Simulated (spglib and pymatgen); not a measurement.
## Ba$_{2}$As in I4/mmm

Space group I4/mmm (No. 139); a = b = 5.107 Å, c = 18.058 Å, α = β = γ = 90.00°

```tsv
atom	site	symmetry	x	y	z
Ba	4e	4mm	0.0000	0.0000	0.3159
Ba	4c	mmm.	0.0000	0.5000	0.0000
As	4e	4mm	0.0000	0.0000	0.1322
```

Task: Generate every atomic position in the conventional cell.

Result: 12 atoms, in fractional coordinates:

```csv
atom,x,y,z
Ba,0.0000,0.0000,0.3159
Ba,0.0000,0.0000,0.6841
Ba,0.5000,0.5000,0.1841
Ba,0.5000,0.5000,0.8159
Ba,0.0000,0.5000,0.0000
Ba,0.0000,0.5000,0.5000
Ba,0.5000,0.0000,0.0000
Ba,0.5000,0.0000,0.5000
As,0.0000,0.0000,0.1322
As,0.0000,0.0000,0.8678
As,0.5000,0.5000,0.3678
As,0.5000,0.5000,0.6322
```

Coordinates from mp-2768 of the Materials Project (computed, not measured). (spglib and pymatgen; tolerance 0.01 Å.)
